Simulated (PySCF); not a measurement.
Heteroatom series: benzo-fused heterole. Gas-phase values, no solvent. Strings in code marks are SMILES.

Computed with PBE0-D3(BJ)/def2-TZVP // PBE0-D3(BJ)/def2-SVP (PySCF). Excitations are Tamm–Dancoff values on a coarser integration grid. The basis has no diffuse functions, so Rydberg states are missing or too high.

```tsv
species	adiabatic ionisation energy (no zero-point term) (eV)	T1 excitation (TDA) (eV)	hole reorganisation energy (four-point) (eV)	dipole moment (D)	HOMO (eV)
E = [SnH2] (`[CH]1=Cc2cccc[c]2[SnH2]1`)	7.97	3.04	0.402	0.30	-6.57
E = [BH] (`B1C=Cc2ccccc21`)	8.08	1.90	0.313	1.28	-6.51
E = [AlH] (`c1cccc2[c]1[AlH][CH]=C2`)	7.92	2.54	0.397	0.41	-6.47
E = [Si](C)(C) (`C[Si]1(C)C=Cc2ccccc21`)	–	2.95	–	0.38	-6.40
```
